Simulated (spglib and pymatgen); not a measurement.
```
Y2Se3
1.0
    0.00000     5.76482    12.26464
    4.11311     0.00000    12.26464
    4.11311     5.76482     0.00000
Y Se
8 12
Direct
  0.33417   0.33417   0.16583
  0.16583   0.16583   0.33417
  0.91583   0.91583   0.08417
  0.08417   0.08417   0.91583
  0.99705   0.99705   0.50295
  0.50295   0.50295   0.99705
  0.25295   0.25295   0.74705
  0.74705   0.74705   0.25295
  0.00897   0.49103   0.49103
  0.49103   0.00897   0.00897
  0.24103   0.75897   0.75897
  0.75897   0.24103   0.24103
  0.66448   0.17400   0.84278
  0.17400   0.66448   0.31874
  0.31874   0.84278   0.17400
  0.84278   0.31874   0.66448
  0.58552   0.07600   0.40722
  0.07600   0.58552   0.93126
  0.93126   0.40722   0.07600
  0.40722   0.93126   0.58552
```

Problem. Give the reciprocal lattice vectors (with 2π) and the volume of the Brillouin zone.

Solution. rows in 1/Å:
```
-0.7638   0.5450   0.2562
 0.7638  -0.5450   0.2562
 0.7638   0.5450  -0.2562
```

Zone volume 0.4265 Å⁻³.

Problem. Reduce the Γ-centred 4×4×4 Monkhorst–Pack mesh by symmetry and time reversal: how many points are left?

Solution. 18 of 64.

Structure: Materials Project mp-1105821, relaxed with DFT. (spglib and pymatgen; tolerance 0.01 Å.)
